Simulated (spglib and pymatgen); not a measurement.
KGd(CO₃)₂: monoclinic, a = 8.5754 Å, b = 9.7665 Å, c = 7.1203 Å, α = 90.00°, β = 110.73°, γ = 90.00°.

**Question.** Give the spacings of the planes (-1 1 0) and (3 2 -1) and the angle between them.

**Answer.** d(-1 1 0) = 6.198 Å, d(3 2 -1) = 2.465 Å, angle between normals 106.9°; both lie in the zone [-1 -1 -5].

**Question.** Compute d for (012) and (102) and their interplanar angle.

**Answer.** d(012) = 3.152 Å, d(102) = 2.750 Å, angle between normals 26.3°; both lie in the zone [2 2 -1].

**Question.** Compute d for (2 -1 1) and (1 -2 1) and their interplanar angle.

**Answer.** d(2 -1 1) = 2.866 Å, d(1 -2 1) = 3.274 Å, angle between normals 27.5°; both lie in the zone [1 -1 -3].

Structure: Materials Project mp-9806, relaxed with DFT. (spglib and pymatgen; tolerance 0.01 Å.)
